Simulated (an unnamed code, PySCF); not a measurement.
Gas-phase reaction in SMILES: C[SiH2]O[SiH2] → [CH2][SiH2]O[SiH3]
Each molecule is optimised on its own at B3LYP-D3(BJ)/def2-TZVP (unnamed code), one conformer each, not searched for the lowest. Frequencies are from the unnamed code or PySCF.

Wanted: isomerisation energy (0 K, with B3LYP-D3(BJ) harmonic zero-point energies), in eV. Cores are frozen in the correlated levels unless marked. Open shells are spin-unrestricted. Spin-orbit coupling is left out. Non-relativistic. Basis-set limits of correlation are two-point, X^-3; Hartree-Fock from the larger set.

| level | program | isomerisation energy (eV) |
|---|---|---|
| HF/6-31G | unnamed code | 0.41 |
| HF/cc-pVTZ | unnamed code | 0.06 |

Q: Predict the CCSD(T)/CBS(cc-pV(T+d)Z,cc-pV(Q+d)Z) result (unnamed code).

A: 0.35 eV, so HF/cc-pVTZ differs from it by -0.29 eV.
